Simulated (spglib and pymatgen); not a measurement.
Data:

```xyz
32
Lattice="10.3244 0.0000 0.0000 0.0000 10.3244 0.0000 0.0000 0.0000 5.1530" Properties=species:S:1:pos:R:3 pbc="T T T"
Ta     6.0685     9.3540     0.0843
Ta     6.1326     0.9063     2.6608
Ta     4.2559     0.9704     0.0843
Ta     4.1918     9.4181     2.6608
Ta     9.4181     6.1326     2.4922
Ta     9.3540     4.2559     5.0687
Ta     0.9063     4.1918     2.4922
Ta     0.9704     6.0685     5.0687
Ta     0.0782     8.7838     3.8002
Ta     6.7028     5.2404     1.2237
Ta    10.2462     1.5406     3.8002
Ta     3.6216     5.0840     1.2237
Ta     5.0840     6.7028     3.9293
Ta     8.7838    10.2462     1.3528
Ta     5.2404     3.6216     3.9293
Ta     1.5406     0.0782     1.3528
Ta     2.0155     3.0058     5.1182
Ta     2.1564     7.1777     2.5417
Ta     8.3089     7.3185     5.1182
Ta     8.1680     3.1467     2.5417
Ta     3.1467     2.1564     2.6113
Ta     3.0058     8.3089     0.0348
Ta     7.1777     8.1680     2.6113
Ta     7.3185     2.0155     0.0348
As     0.1526     8.1935     1.2174
As     7.2930     5.3148     3.7939
As    10.1718     2.1309     1.2174
As     3.0313     5.0096     3.7939
As     5.0096     7.2930     1.3591
As     8.1935    10.1718     3.9356
As     5.3148     3.0313     1.3591
As     2.1309     0.1526     3.9356
```

Question: Determine the space group and list the independent atoms.

Answer: Tetragonal, point group 4/m, Pearson symbol tP32; the primitive cell holds 32 atoms. Sites, in one of the equivalent choices of origin:

Space group P4₂/n, origin choice 1 (No. 86); a = 10.324 Å, b = 10.324 Å, c = 5.153 Å, α = 90.00°, β = 90.00°, γ = 90.00°

```
atom  site  symmetry       x       y       z
----  ----  --------  ------  ------  ------
Ta      8g         1  0.4122  0.0940  0.0164
Ta      8g         1  0.1492  0.0076  0.2625
Ta      8g         1  0.7089  0.1952  0.0068
As      8g         1  0.2064  0.0148  0.7637
```

Structure: Materials Project mp-1198134, relaxed with DFT. Worked out with spglib and pymatgen to 0.01 Å.
